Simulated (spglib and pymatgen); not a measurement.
```cif
data_Co3Ta
_chemical_formula_sum 'Ta1 Co3'
_space_group_name_H-M_alt 'Pm-3m'
_space_group_IT_number 221
_space_group_name_Hall '-P 4 2 3'
_cell_length_a 3.62272
_cell_length_b 3.62272
_cell_length_c 3.62272
_cell_angle_alpha 90.000
_cell_angle_beta 90.000
_cell_angle_gamma 90.000
loop_
_atom_site_label
_atom_site_type_symbol
_atom_site_symmetry_multiplicity
_atom_site_Wyckoff_symbol
_atom_site_fract_x
_atom_site_fract_y
_atom_site_fract_z
_atom_site_occupancy
Ta1 Ta 1 a 0.00000 0.00000 0.00000 1
Co1 Co 3 c 0.00000 0.50000 0.50000 1
```

Do the factor-group analysis of the Γ-point phonons.

Point group m-3m, 4 atoms in the primitive cell, 12 modes. Γ = 3T1u + T2u. Acoustic: T1u. IR active: 2T1u. Raman active: none. Silent: T2u. (Labels as in phonopy's character tables, standard setting.)

Coordinates from mp-11358 of the Materials Project (computed, not measured). (spglib and pymatgen; tolerance 0.01 Å.)
